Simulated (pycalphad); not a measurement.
CALPHAD calculation (pycalphad, COST 507 light-alloy database (1999)), 1 atm. These are 1990s assessments: newer ones move some temperatures and phases. Diffusion is slow at the low end, where real alloys seldom reach equilibrium.

Al-0.2277Li-2.085Cu (wt.%): equilibrium cooling sequence

```json
[
 {"T (°C)": "655.3", "phases above": "liquid", "phases below": "fcc + liquid"},
 {"T (°C)": "604.9", "phases above": "fcc + liquid", "phases below": "fcc"},
 {"T (°C)": "431.7", "phases above": "fcc", "phases below": "ALCU_THETA + fcc"},
 {"T (°C)": "400.6", "phases above": "ALCU_THETA + fcc", "phases below": "ALCULI_TB + ALCU_THETA + fcc"},
 {"T (°C)": "392.0", "phases above": "ALCULI_TB + ALCU_THETA + fcc", "phases below": "ALCULI_TB + fcc"},
 {"T (°C)": "244.5", "phases above": "ALCULI_TB + fcc", "phases below": "ALCULI_T1 + ALCULI_TB + fcc"}
]
```

Changes were sought between steps of 20 K, so a narrower field can be missed.

Database names, with the compositions (at.%) that they take in these runs: ALCU_THETA: Al 67 Cu 33; ALCULI_TB: Al 60 Cu 32 Li 8; ALCULI_T1: Al 50 Li 25 Cu 25.
